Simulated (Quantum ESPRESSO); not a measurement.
Cs2TlInCl6, space group Fm-3m (No. 225):

```
Cs2InTlCl6
1.0
    0.00000     5.62816     5.62816
    5.62816     0.00000     5.62816
    5.62816     5.62816     0.00000
Cs Tl In Cl
2 1 1 6
Direct
  0.75000   0.75000   0.75000
  0.25000   0.25000   0.25000
  0.50000   0.50000   0.50000
  0.00000   0.00000   0.00000
  0.77302   0.22698   0.22698
  0.22698   0.77302   0.77302
  0.22698   0.77302   0.22698
  0.77302   0.22698   0.77302
  0.22698   0.22698   0.77302
  0.77302   0.77302   0.22698
```
The cell comes from the Materials Project (a computed structure). It is Cs2TlInCl6 in Fm-3m; whether this form has been observed was not checked. Stability against distortions was not tested.

```tsv
site	Wyckoff letter	site symmetry
Cs	c	-43m
Tl	b	m-3m
In	a	m-3m
Cl	e	4mm
```

Cores are frozen. Against all-electron runs on small test molecules, this scheme's |Vzz| missed by −3 to −9 % on Cl.

### Question
Where does symmetry force the field gradient to vanish or to be axial, and what does the PAW reconstruction of the field gradient on a scalar-relativistic PBE ground state (a modified build of Quantum ESPRESSO, JTH datasets) give?

### Answer
```csv
site,by symmetry,Vzz (a.u.),η_Q
Cs,vanishes (cubic site),0,–
Tl,vanishes (cubic site),0,–
In,vanishes (cubic site),0,–
Cl,"axial, η = 0 (an axis of order 3 or more)",1.326,0.00
```
